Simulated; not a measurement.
# Which site? a vacancy of O in glassy 91GeO2-6Al2O3-3Sc2O3 (mol %) (102 atoms), part 2 of 3

Aim: make a vacancy of O at several sites of glassy 91GeO2-6Al2O3-3Sc2O3 (mol %) (102 atoms), relax each, and compare their energies.

Kohn-Sham DFT, PBE, PAW (set soft_2), plane waves.

The cell: 29 Ge, 4 Al, 2 Sc and 67 O. The quench rate of 50 K/ps is orders of magnitude faster than experiment. The starting topology of bonds comes from the classical model. The Brillouin zone is sampled at Γ only, in a cell whose shortest periodic width is 11 Å.

So far. Step 2 (Single point at the start): The r.m.s. force at the start is 1.3 eV/Å. Step 3 (Relaxation): The relaxation converged after 16 steps, 13.0 eV below its start, with a largest force component of 0.040 eV/Å.

### 4. Single point at the relaxed geometry

The electronic structure is read at the final geometry, in a run of its own.

The input, input.yaml:

```yaml
crystal:
  lattice:
    - [11.37571, 0.0, 0.0]
    - [0.0, 11.37571, 0.0]
    - [0.0, 0.0, 11.37571]
  atoms:
    - { symbol: Ge, position: [0.34098, 0.95799, 0.91046] }
    - { symbol: Ge, position: [0.14571, 0.8362, 0.09678] }
    - { symbol: Ge, position: [0.16663, 0.73297, 0.60233] }
    - { symbol: Ge, position: [0.77279, 0.55669, 0.02287] }
    - { symbol: Ge, position: [0.03499, 0.80797, 0.36205] }
    - { symbol: Ge, position: [0.92902, 0.44312, 0.21497] }
    [... 90 atom lines left out ...]
    - { symbol: O, position: [0.24204, 0.45745, 0.04751] }
    - { symbol: O, position: [0.96472, 0.09784, 0.02377] }
    - { symbol: O, position: [0.87508, 0.03526, 0.63637] }
    - { symbol: O, position: [0.73462, 0.86434, 0.25506] }
    - { symbol: O, position: [0.16631, 0.08502, 0.57755] }
    - { symbol: O, position: [0.83009, 0.22148, 0.86682] }
kpoints:
  mp_grid: { grid: [1, 1, 1] }
hamiltonian:
  xc: pbe
scf:
  occupations: { method: fixed }
output:
  forces: true
  stress: true
  populations: intrinsic
  dos:
    method: { smearing: { sigma: 0.1 } }
    de: 0.1
    projected: { site_lists: { Al: [Al], Ge: [Ge], O: [O], Sc: [Sc] } }
  eigenvalues: true
  write_density: true
  write_potential: true
  volumetric_format: npy
```

On the command line:

```
dft run input.yaml --threads 4 --pin off --max-ram 8192MiB --backend cpu --events-out ev --progress --plain --runs-dir out
```

Numbers of over 12 decimals in the logs are rounded to 6 here.

What it wrote:

```text
[...]
Crystal: 102 atoms, lattice volume = 1472.094 Å³
Basis set: ecut = 420 eV, 28671 PW (Γ), exchange–correlation on 160×160×160 points (8 copies of the dense FFT grid, shifted against one another)
Bands: 523, of which v1, the nominal top of the filled ones, is band 421 counted from 1 (420 counted from 0)
Symmetry: 1 space group operations
[...]
k-points: 1
[...]
SCF iter   1: F=—  HF=-169002.145111 eV  |F-HF|=—  |Δ(HF+E_count)|=         —  Δρ=2.59e-3  dr2=8.69e-2  ethr=1.77e-3  ⟨swp⟩=5.0  Hψ=1859  notcnv=0  defer=98
[...]
SCF iter   9: F=-169002.150966 eV  HF=-169002.150966 eV  |F-HF|=2.47e-8  |Δ(HF+E_count)|=   1.98e-7  Δρ=2.15e-6  dr2=6.37e-8  ethr=1.19e-11  ⟨swp⟩=15.0  Hψ=4090  notcnv=0
SCF 1 converged in 9 iterations: F = -169002.150966 eV  dr2 = 6.37e-8
[...]
SCF converged after 9 iterations
Free energy (F): -169002.150966 eV
[...]
Internal energy: -169002.150966 eV  (E = F + TS)
E sigma→0 (E₀):  -169002.150966 eV
Fermi energy:    3.980541 eV
[...]
--- Forces (eV/Å), atoms counted from 1 ---
  atom   1  Ge    -0.00030016    -0.00675852     0.00149251
  atom   2  Ge    -0.01246795    -0.01062553     0.00852939
  atom   3  Ge     0.01049187    -0.01174637    -0.00169304
  atom   4  Ge     0.00097431     0.00016829     0.00831537
  atom   5  Ge     0.00086479     0.00063200    -0.00248106
  atom   6  Ge     0.00073746    -0.00647961    -0.00793438
  atom   7  Ge    -0.01925946     0.00550422     0.00578484
  atom   8  Ge     0.00014770     0.00279432    -0.00596990
  atom   9  Ge    -0.01274086     0.00385492     0.03318313
  atom  10  Ge    -0.00184646    -0.01809250    -0.00402957
  atom  11  Ge     0.00670763     0.00044275    -0.00000033
  atom  12  Ge    -0.00109379    -0.00178985     0.00093671
  atom  13  Ge     0.02172249     0.03025739    -0.00074956
  atom  14  Ge     0.00692407    -0.00576817    -0.02137459
[...]
atom 101  O      0.01694442     0.01067326    -0.00611079
  atom 102  O      0.01160969    -0.00187350     0.00003518
  max |Σ_I F_I| component: 8.88e-5 eV/Å
--- Stress (GPa, compression-positive) ---
       -2.417673      -0.423414      -1.543215
       -0.423417      -1.730761      -1.483863
       -1.543216      -1.483867      -0.864778
  P = ⅓ Tr σ = -1.6711 GPa (-16.711 kbar)
--- Band table (eV) ---
[...]
--- intrinsic populations: 102 sites ---
  site symbol       q [e]
     0     Ge     12.4532
     1     Ge     12.4373
     2     Ge     12.4631
[...]
101      O      6.7945
  spilling = 0.000000 (of n_electrons = 842.000000)
```

Elapsed: 30 s, on 4 threads of Arm Neoverse V2, shared host; peak memory 2.3 GiB; 1.9 min of CPU time.

The run gave:

| Item | Value |
| --- | --- |
| free energy | -169002.1510 eV |
| free energy per atom | -1656.8838 eV/atom |
| SCF cycles | 9 |
| pressure | -1.671 GPa |
| r.m.s. force component | 0.01144 eV/Å |
| longest force | 0.0571 eV/Å |
| Fermi energy | 3.981 eV |
| gap (highest filled to lowest empty level) | 1.995 eV |

### 5. Vacancy of O, site O86

The site has 2 bonded neighbours (Ge2) at 1.81 Å on average, by cutoffs that count no bonds between two metal atoms or like ions. The change is made in the relaxed cell and the atoms are relaxed again, with spin allowed.

The input, input.yaml:

```yaml
crystal:
  lattice:
    - [11.37571, 0.0, 0.0]
    - [0.0, 11.37571, 0.0]
    - [0.0, 0.0, 11.37571]
  atoms:
    [... atom lines 1 to 82 left out ...]
    - { symbol: O, position: [0.52262, 0.64264, 0.90672] }
    - { symbol: O, position: [0.07676, 0.8778, 0.22798] }
    - { symbol: O, position: [0.97761, 0.92466, 0.44941] }
    - { symbol: O, position: [0.67351, 0.64112, 0.11669] }
    - { symbol: O, position: [0.52505, 0.27866, 0.06101] }
    - { symbol: O, position: [0.07672, 0.28466, 0.95859] }
    - { symbol: O, position: [0.1566, 0.74441, 0.44179] }
    [... atom lines 90 to 101 left out ...]
magnetization:
  spin_polarized: true
kpoints:
  mp_grid: { grid: [1, 1, 1] }
hamiltonian:
  xc: pbe
scf:
  occupations: { method: fermi_dirac, width: 0.025 }
  lower_state_search: "off"
output:
  forces: true
  eigenvalues: true
relax:
  f_tol: 0.05
  max_steps: 90
```

What it wrote:

```text
[...]
Crystal: 101 atoms, lattice volume = 1472.094 Å³
Basis set: ecut = 420 eV, 28671 PW (Γ), exchange–correlation on 160×160×160 points (8 copies of the dense FFT grid, shifted against one another)
Bands: 520, of which v1, the nominal top of the filled ones, is band 418 counted from 1 (417 counted from 0)
Symmetry: 1 space group operations
[...]
k-points: 1
[...]
Starting moments: Σ|m| = 1.2 μB on 2 of 101 sites
[...]
SCF iter   1: F=—  HF=-168461.874996 eV  |F-HF|=—  |Δ(HF+E_count)|=         —  Δρ=4.81e-2 (↑4.54e-2 ↓4.81e-2)  dr2=9.74e1  dr2_m=1.47e0  M=0.000 μB ∫|m|=0.107 μB  β_m=0.30  ethr=3.10e-3  ⟨swp⟩=6.0  Hψ=4047  notcnv=0  defer=81
[...]
spin=Collinear: Resta preconditioning applied to the charge; magnetization (m = ρ↑ − ρ↓) channel mixes plain (no charge-response kernel on spin).
SCF iter   2: F=—  HF=-168441.446157 eV  |F-HF|=—  |Δ(HF+E_count)|=    2.04e1  Δρ=2.93e-2 (↑2.72e-2 ↓2.93e-2)  dr2=3.09e1  dr2_m=7.27e-1  M=0.000 μB ∫|m|=0.083 μB  β_m=0.30  ethr=3.10e-3  ⟨swp⟩=2.0  Hψ=1622  notcnv=0  defer=190
[...]
SCF iter   6: F=—  HF=-168433.605943 eV  |F-HF|=—  |Δ(HF+E_count)|=   7.32e-2  Δρ=2.06e-3 (↑2.06e-3 ↓1.91e-3)  dr2=2.51e-2  dr2_m=4.37e-2  M=0.000 μB ∫|m|=0.030 μB  β_m=0.30  ethr=1.37e-5  ⟨swp⟩=3.0  Hψ=1708  notcnv=0  defer=188
[...]
spin-set hold released at iteration 6 (site moments contracting): the magnetisation degrees of freedom join the quasi-Newton model from the next iteration; the mixer history was flushed
SCF iter   7: F=—  HF=-168433.617809 eV  |F-HF|=—  |Δ(HF+E_count)|=   1.19e-2  Δρ=1.48e-3 (↑1.48e-3 ↓1.34e-3)  dr2=1.48e-2  dr2_m=2.17e-2  M=0.000 μB ∫|m|=0.023 μB  β_m=0.65  ethr=3.00e-6  ⟨swp⟩=1.0  Hψ=1040  notcnv=0  defer=188
[...]
SCF iter  11: F=-168433.640605 eV  HF=-168433.640606 eV  |F-HF|=8.79e-7  |Δ(HF+E_count)|=   8.73e-5  Δρ=1.24e-5 (↑1.24e-5 ↓1.23e-5)  dr2=1.03e-5  dr2_m=1.13e-8  M=-0.000 μB ∫|m|=0.000 μB  ethr=7.48e-9  ⟨swp⟩=10.0  Hψ=4846  notcnv=0
WARN: the starting moments were not kept: the SCF closed with an absolute magnetisation of 1.8e-4 μB, where they sum to 1.2 μB in size (2 sites). That is at most 0.1 of that sum. Measured as dr2_m measures the in/out step, that magnetisation stands 2.1e-9 eV from none, [...]
SCF 1 converged in 11 iterations: F = -168433.640605 eV  dr2 = 1.03e-5
[...]
relax step   1: F+E_penalty+E_count = -168433.64060520 eV  Δ(F+E_penalty+E_count) = +0.000e0 eV  max|allowed force component| = 1.627e0 eV/Å  Δτ_max = 0.0000 Å  (11 SCF iters, dr2 threshold 6.25e-5 eV, accepted)
[... from here on, the SCF cycles and remarks between the steps are left out ...]
relax step   2: F+E_penalty+E_count = -168434.03715911 eV  Δ(F+E_penalty+E_count) = -3.966e-1 eV  max|allowed force component| = 1.104e0 eV/Å  Δτ_max = 0.1947 Å  (7 SCF iters, dr2 threshold 1.00e-4 eV, accepted)
relax step   3: F+E_penalty+E_count = -168434.28639882 eV  Δ(F+E_penalty+E_count) = -2.492e-1 eV  max|allowed force component| = 2.141e-1 eV/Å  Δτ_max = 0.1948 Å  (7 SCF iters, dr2 threshold 7.62e-5 eV, accepted)
relax step   4: F+E_penalty+E_count = -168434.35201195 eV  Δ(F+E_penalty+E_count) = -6.561e-2 eV  max|allowed force component| = 2.539e-1 eV/Å  Δτ_max = 0.1142 Å  (9 SCF iters, dr2 threshold 2.86e-6 eV, accepted)
relax step   5: F+E_penalty+E_count = -168434.38377470 eV  Δ(F+E_penalty+E_count) = -3.176e-2 eV  max|allowed force component| = 1.324e-1 eV/Å  Δτ_max = 0.0308 Å  (7 SCF iters, dr2 threshold 4.03e-6 eV, accepted)
relax step   6: F+E_penalty+E_count = -168434.41404422 eV  Δ(F+E_penalty+E_count) = -3.027e-2 eV  max|allowed force component| = 1.565e-1 eV/Å  Δτ_max = 0.0551 Å  (7 SCF iters, dr2 threshold 4.77e-6 eV, accepted)
relax step   7: F+E_penalty+E_count = -168434.44111077 eV  Δ(F+E_penalty+E_count) = -2.707e-2 eV  max|allowed force component| = 1.558e-1 eV/Å  Δτ_max = 0.0745 Å  (7 SCF iters, dr2 threshold 6.66e-6 eV, accepted)
relax step   8: F+E_penalty+E_count = -168434.46421802 eV  Δ(F+E_penalty+E_count) = -2.311e-2 eV  max|allowed force component| = 1.479e-1 eV/Å  Δτ_max = 0.0623 Å  (6 SCF iters, dr2 threshold 2.41e-5 eV, accepted)
relax step   9: F+E_penalty+E_count = -168434.48684775 eV  Δ(F+E_penalty+E_count) = -2.263e-2 eV  max|allowed force component| = 3.811e-1 eV/Å  Δτ_max = 0.1431 Å  (8 SCF iters, dr2 threshold 1.97e-5 eV, accepted)
relax step  10: F+E_penalty+E_count = -168434.54158842 eV  Δ(F+E_penalty+E_count) = -5.474e-2 eV  max|allowed force component| = 4.401e-1 eV/Å  Δτ_max = 0.2000 Å  (7 SCF iters, dr2 threshold 1.00e-4 eV, accepted)
relax step  11: F+E_penalty+E_count = -168434.57887878 eV  Δ(F+E_penalty+E_count) = -3.729e-2 eV  max|allowed force component| = 3.660e-1 eV/Å  Δτ_max = 0.0787 Å  (6 SCF iters, dr2 threshold 1.00e-4 eV, accepted)
relax step  12: F+E_penalty+E_count = -168434.46494694 eV  Δ(F+E_penalty+E_count) = +1.139e-1 eV  max|allowed force component| = 9.222e-1 eV/Å  Δτ_max = 0.2000 Å  (7 SCF iters, dr2 threshold 9.26e-5 eV, rejected (line search))
relax step  13: F+E_penalty+E_count = -168434.62276037 eV  Δ(F+E_penalty+E_count) = -4.388e-2 eV  max|allowed force component| = 1.529e-1 eV/Å  Δτ_max = 0.0993 Å  (10 SCF iters, accepted)
relax step  14: F+E_penalty+E_count = -168434.63327822 eV  Δ(F+E_penalty+E_count) = -1.052e-2 eV  max|allowed force component| = 9.104e-2 eV/Å  Δτ_max = 0.0681 Å  (7 SCF iters, dr2 threshold 4.08e-6 eV, accepted)
relax step  15: F+E_penalty+E_count = -168434.64203818 eV  Δ(F+E_penalty+E_count) = -8.760e-3 eV  max|allowed force component| = 7.686e-2 eV/Å  Δτ_max = 0.0502 Å  (9 SCF iters, accepted)
relax step  16: F+E_penalty+E_count = -168434.65269532 eV  Δ(F+E_penalty+E_count) = -1.066e-2 eV  max|allowed force component| = 1.126e-1 eV/Å  Δτ_max = 0.0914 Å  (9 SCF iters, accepted)
relax step  17: F+E_penalty+E_count = -168434.65791294 eV  Δ(F+E_penalty+E_count) = -5.218e-3 eV  max|allowed force component| = 1.581e-1 eV/Å  Δτ_max = 0.0353 Å  (6 SCF iters, dr2 threshold 9.03e-6 eV, accepted)
relax step  18: F+E_penalty+E_count = -168434.64973125 eV  Δ(F+E_penalty+E_count) = +8.182e-3 eV  max|allowed force component| = 1.753e-1 eV/Å  Δτ_max = 0.0848 Å  (6 SCF iters, dr2 threshold 2.50e-5 eV, rejected (line search))
relax step  19: F+E_penalty+E_count = -168434.66682154 eV  Δ(F+E_penalty+E_count) = -8.909e-3 eV  max|allowed force component| = 5.587e-2 eV/Å  Δτ_max = 0.0414 Å  (9 SCF iters, accepted)
relax step  20: F+E_penalty+E_count = -168434.66355903 eV  Δ(F+E_penalty+E_count) = +3.263e-3 eV  max|allowed force component| = 1.031e-1 eV/Å  Δτ_max = 0.1000 Å  (9 SCF iters, rejected (line search))
relax step  21: F+E_penalty+E_count = -168434.66965906 eV  Δ(F+E_penalty+E_count) = -2.838e-3 eV  max|allowed force component| = 4.888e-2 eV/Å  Δτ_max = 0.0491 Å  (9 SCF iters, accepted)
SCF converged after 9 iterations
Magnetization: 0.0000 μB (418.0000 up, 418.0000 down)
Absolute magnetization: 0.0000 μB (∫|ρ↑−ρ↓|, with the PAW one-centre terms)
[...]
Per-site moments (μB) at R_I (Å): [(-5.669535048950895e-10, 0.714725), (1.4023541479736259e-11, 0.715489), (5.893588032361849e-10, 0.716900), (-4.046519447548325e-10, 0.720948), (7.958157758623594e-11, 0.726777), [...]
Free energy (F): -168434.669659 eV
[...]
Internal energy: -168434.669659 eV  (E = F + TS)
E sigma→0 (E₀):  -168434.669659 eV
Fermi energy:    5.485103 eV
[...]
--- Forces (eV/Å), atoms counted from 1 ---
  atom   1  Ge     0.00858874     0.00406326     0.01335345
  atom   2  Ge     0.00102039     0.00000354    -0.00397772
  atom   3  Ge    -0.00403845    -0.00507748     0.00992387
  atom   4  Ge     0.02672994    -0.01371884    -0.00524273
  atom   5  Ge    -0.00638192     0.00134032    -0.01367650
  atom   6  Ge    -0.01884705     0.00109930    -0.01182088
  atom   7  Ge    -0.01062191     0.00517123     0.02054704
  atom   8  Ge     0.00379089    -0.00700018     0.01123833
  atom   9  Ge     0.00965787    -0.00467820     0.00033434
  atom  10  Ge     0.00931282    -0.00409247    -0.00011783
  atom  11  Ge    -0.00142724     0.00452437    -0.00792935
  atom  12  Ge    -0.00575145    -0.01541952    -0.02625667
  atom  13  Ge     0.01940058     0.00526412    -0.00352203
  atom  14  Ge     0.00981879     0.00149836    -0.00510064
[...]
atom 100  O      0.00029944    -0.00382548    -0.00107737
  atom 101  O     -0.01095190     0.00729249    -0.00981394
  max |Σ_I F_I| component: 6.58e-5 eV/Å
--- Band table (eV) ---
[...]
--- Relaxed structure (21 steps of the walk, 18 accepted, 0 SCFs on fresh bases) ---
  F+E_penalty+E_count = -168434.66965906 eV   max|allowed force component| = 4.888e-2 eV/Å
  atoms:
    - { symbol: Ge, position: [0.347695, 0.946556, 0.921357] }
    - { symbol: Ge, position: [0.145380, 0.830678, 0.093635] }
    - { symbol: Ge, position: [0.172589, 0.730674, 0.603212] }
    - { symbol: Ge, position: [0.779826, 0.560265, 0.024020] }
[...]
- { symbol: O, position: [0.814911, 0.220588, 0.867434] }
```

The job ended after 15 min (4 threads; peak memory 3.9 GiB).

The program notes that starting moments were not kept.

The relaxation converged after 21 steps, 1.03 eV below its start, with a largest force component of 0.049 eV/Å.

The surroundings of the place of the removed atom, after relaxation: 14 atoms, nearest first, with positions taken from that point. Atoms keep their numbers of the cell before the removal, where the removed atom was number 86.

```tsv
atom	x	y	z	distance (Å)	bonds
Ge7	-0.80	-0.99	0.61	1.42	3
Ge25	1.17	1.90	0.63	2.32	4
O45	1.22	1.68	-1.17	2.38	3
O66	-0.40	2.00	1.38	2.46	2
O54	1.74	-1.62	-0.71	2.48	2
O70	-0.03	-0.59	-2.59	2.65	3
O43	-2.39	-0.87	-0.78	2.66	3
Ge26	-1.70	0.00	-2.17	2.76	4
O56	-1.64	-0.62	2.20	2.81	2
O52	-0.63	-2.86	0.45	2.96	2
O71	2.52	0.98	1.32	3.00	2
O53	-1.63	1.74	-2.00	3.11	2
Ge19	-1.47	1.14	2.60	3.19	5
Ge13	1.06	-2.02	-2.30	3.24	4
```

The column of bonds counts only the pairs O-Ge within 2.27 Å, O-Al within 2.19 Å, O-Sc within 2.76 Å; other neighbours, such as metal atoms beside each other in a compound, aren't counted, and periodic images can show an atom twice.

The largest move is 0.68 Å, by O101.

### 6. Vacancy of O, site O95

The site has 3 bonded neighbours (AlGe2) at 1.94 Å on average. 

Input and log are left out; they have the form of those shown for this kind of step.

Elapsed: 15 min, on 4 threads of Arm Neoverse V2, shared host; peak memory 3.9 GiB.

The relaxation converged after 21 steps, 1.46 eV below its start, with a largest force component of 0.032 eV/Å.

(Part 2 of 3 ends here.)

[Logs are printed without paths, hosts, clocks, repeated set-up lines and the standing remarks that a program may print on its own settings, such as how far it seeks lower states.]

[Hosts, paths, dates, database ids (printed as entryN), source tags and the programs' standing remarks are cut or masked in the printed files.]
